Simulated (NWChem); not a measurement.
System: C3H7FSi; SMILES C=C(C)[SiH2]F

```xyz
12

C      0.8974     1.7707    -0.4202
C     -0.0052     0.8655    -0.0133
C     -1.4425     1.2127     0.2522
Si     0.5620    -0.8933     0.2473
F     -0.3268    -1.8932    -0.6871
H      0.6296     2.8246    -0.5687
H      1.9393     1.5026    -0.6238
H     -1.7185     0.9963     1.2982
H     -2.1145     0.6073    -0.3784
H     -1.6503     2.2757     0.0556
H      0.3408    -1.3371     1.6551
H      1.9935    -1.0346    -0.1398
```
Atoms are numbered in this order, from 1.

Results from NWChem. STO-3G and 3-21G are far too small for this property and stand as cheap habits. The geometry was optimised at PBE0/def2-SVP. Not confirmed as a minimum by frequencies. GIAO values for the isolated, static molecule; σ is the absolute isotropic shielding, δ = σ(reference) − σ with the isolated reference molecule computed at the same levels (13C: tetramethylsilane, 1H: tetramethylsilane, 29Si: tetramethylsilane).

Task: What does the run give for Hartree-Fock/STO-3G? Quantities: δ C1 (ppm); δ C3 (ppm); δ Si4 (ppm); δ H6 (ppm); δ H7 (ppm); δ H8 (rotor mean) (ppm); δ H12 (ppm).

Result: 
```yaml
"δ C1 (ppm)": 124.2
"δ C3 (ppm)": 26.3
"δ Si4 (ppm)": -19.8
"δ H6 (ppm)": 5.85
"δ H7 (ppm)": 5.92
"δ H8 (rotor mean) (ppm)": 1.58
"δ H12 (ppm)": 2.46
```
